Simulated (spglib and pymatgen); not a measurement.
Nd(SeO$_{4}$)$_{3}$ in P6₃/m

Space group P6₃/m (No. 176); a = b = 9.701 Å, c = 6.321 Å, α = β = 90.00°, γ = 120.00°

```json
[
 {"atom": "Nd", "site": "2c", "symmetry": "-6..", "x": "0.3333", "y": "0.6667", "z": "0.2500"},
 {"atom": "Se", "site": "6h", "symmetry": "m..", "x": "0.3905", "y": "0.2983", "z": "0.2500"},
 {"atom": "O", "site": "6h", "symmetry": "m..", "x": "0.0401", "y": "0.5474", "z": "0.2500"},
 {"atom": "O", "site": "12i", "symmetry": "1", "x": "0.4617", "y": "0.2509", "z": "0.0366"},
 {"atom": "O", "site": "6h", "symmetry": "m..", "x": "0.1932", "y": "0.1822", "z": "0.2500"}
]
```

### Question
List all atoms of the conventional cell.

### Answer
32 atoms, in fractional coordinates:

| atom | x | y | z |
|---|---|---|---|
| Nd | 0.3333 | 0.6667 | 0.2500 |
| Nd | 0.6667 | 0.3333 | 0.7500 |
| Se | 0.0922 | 0.3905 | 0.7500 |
| Se | 0.2983 | 0.9078 | 0.7500 |
| Se | 0.3905 | 0.2983 | 0.2500 |
| Se | 0.6095 | 0.7017 | 0.7500 |
| Se | 0.7017 | 0.0922 | 0.2500 |
| Se | 0.9078 | 0.6095 | 0.2500 |
| O | 0.0401 | 0.5474 | 0.2500 |
| O | 0.4526 | 0.4927 | 0.2500 |
| O | 0.4927 | 0.0401 | 0.7500 |
| O | 0.5073 | 0.9599 | 0.2500 |
| O | 0.5474 | 0.5073 | 0.7500 |
| O | 0.9599 | 0.4526 | 0.7500 |
| O | 0.2108 | 0.4617 | 0.5366 |
| O | 0.2108 | 0.4617 | 0.9634 |
| O | 0.2509 | 0.7892 | 0.5366 |
| O | 0.2509 | 0.7892 | 0.9634 |
| O | 0.4617 | 0.2509 | 0.0366 |
| O | 0.4617 | 0.2509 | 0.4634 |
| O | 0.5383 | 0.7491 | 0.5366 |
| O | 0.5383 | 0.7491 | 0.9634 |
| O | 0.7491 | 0.2108 | 0.0366 |
| O | 0.7491 | 0.2108 | 0.4634 |
| O | 0.7892 | 0.5383 | 0.0366 |
| O | 0.7892 | 0.5383 | 0.4634 |
| O | 0.0110 | 0.1932 | 0.7500 |
| O | 0.1822 | 0.9890 | 0.7500 |
| O | 0.1932 | 0.1822 | 0.2500 |
| O | 0.8068 | 0.8178 | 0.7500 |
| O | 0.8178 | 0.0110 | 0.2500 |
| O | 0.9890 | 0.8068 | 0.2500 |

The structure is the DFT-relaxed one (GGA, GGA+U or r2SCAN) of Materials Project entry mp-1198525. (spglib and pymatgen; tolerance 0.01 Å.)
